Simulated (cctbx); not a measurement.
**Accept or mend?**

Cell a = 6.0100 Å, b = 6.0100 Å, c = 13.2980 Å, α = 90.00°, β = 90.00°, γ = 90.00°; space group I-42d (no. 122).

Simulated single-crystal data (cctbx): Mo Kα, λ = 0.71073 Å, to d = 0.75 Å, 70 % of the full sphere, strongest reflection 5000 counts, noise from counting, a 6 % proportional error and a noise floor of 15 counts (s.d.); no absorption.

An anisotropic refinement with weights 1/σ² prints:

```text
Rint 0.072, 302 unique reflections to 0.75 A
cycle     R1     wR2    GooF  max shift (A)
   1  0.1143  0.2517   4.990   0.03737
   2  0.0680  0.1766   3.501   0.00000
final R1 0.0680 wR2 0.1766 GooF 3.501  parameters 15  data/parameter 20.1
atom        x        y        z      Ueq    occ   su(xyz)  su(Uiso or U11)
Ca1    0.00000  0.50000  0.25000   0.0076  1.000  0.00000  0.0007
O1     0.00000  0.50000  0.46614   0.0213  1.000  0.00040  0.0036
H1     0.36062  0.89792  0.02223   0.0158  1.000  0.01747  0.0230
H2     0.90839  0.65632  0.41503   0.0166  1.000  0.01776  0.0240
difference map: max 1.09 min -1.84 rms 0.24
Q1    0.0000  0.0000  0.9739    8    1.10  0.35 A from Ca1
Q2    0.0656  0.1438  0.8315   16    0.60  0.18 A from H2
Q3    0.0118  0.0822  0.2811   16    0.53  0.65 A from H1
Q4    0.9985  0.1782  0.2130   16    0.52  1.03 A from H1
Q5    0.0004  0.1790  0.7235   16    0.46  0.96 A from H1
Q6    0.0539  0.1445  0.3348   16    0.43  0.88 A from H1
```

Q: Accept it or mend it, and why?

Mend it. The fault: wrong element: O1 is C. Against the right model at the same level, R1 goes from 0.0215 to 0.0680 and GooF from 0.96 to 3.50, U of O1 swells from 0.0096 to 0.0213 Å², U of Ca1 shrinks from 0.0108 to 0.0076 Å² and a hole of -1.8 e/Å³ opens. O1 has 2 electrons too many and its U swells to shed them, as expected (near an absorption edge f′ can widen the mismatch well beyond the difference in Z).

The compound is CaH8C2. The right model at the same level gives:

```text
Rint 0.072, 302 unique reflections to 0.75 A
cycle     R1     wR2    GooF  max shift (A)
   1  0.0337  0.0748   1.484   0.01797
   5  0.0215  0.0482   0.956   0.00041
final R1 0.0215 wR2 0.0482 GooF 0.956  parameters 15  data/parameter 20.1
atom        x        y        z      Ueq    occ   su(xyz)  su(Uiso or U11)
Ca1    0.00000  0.50000  0.25000   0.0108  1.000  0.00000  0.0002
C1     0.00000  0.50000  0.46593   0.0096  1.000  0.00011  0.0009
H1     0.35792  0.89648  0.02006   0.0228  1.000  0.00413  0.0062
H2     0.90833  0.65389  0.41699   0.0164  1.000  0.00405  0.0059
Flack x: -0.0(6)
Hooft y: 0.061(486)  Bijvoet pairs: 119
difference map: max 0.47 min -0.50 rms 0.10
Q1    0.9972  0.0774  0.7792   16    0.48  0.47 A from C1
Q2    0.9978  0.0776  0.2758   16    0.39  0.75 A from H1
Q3    0.9954  0.1755  0.7143   16    0.39  0.96 A from H1
Q4    0.9937  0.1792  0.2129   16    0.34  1.03 A from H1
Q5    0.0198  0.2500  0.1250    8    0.32  1.52 A from H2
Q6    0.0721  0.1537  0.8301   16    0.32  0.12 A from H2
```

This is a model crystal, built by substitution and not relaxed, with assumed displacement parameters.

Run times and hardware (cctbx, CaH8C2), all on 1 thread of Arm Neoverse V2, shared host:

| run | wall time |
| --- | --- |
| refinement | 0.62 s |
| refinement (altered settings) | 0.43 s |

[Middle refinement cycles are left out of these outputs.]

[Logs are printed without paths, hosts, clocks, repeated set-up lines and the standing remarks that a program may print on its own settings, such as how far it seeks lower states.]
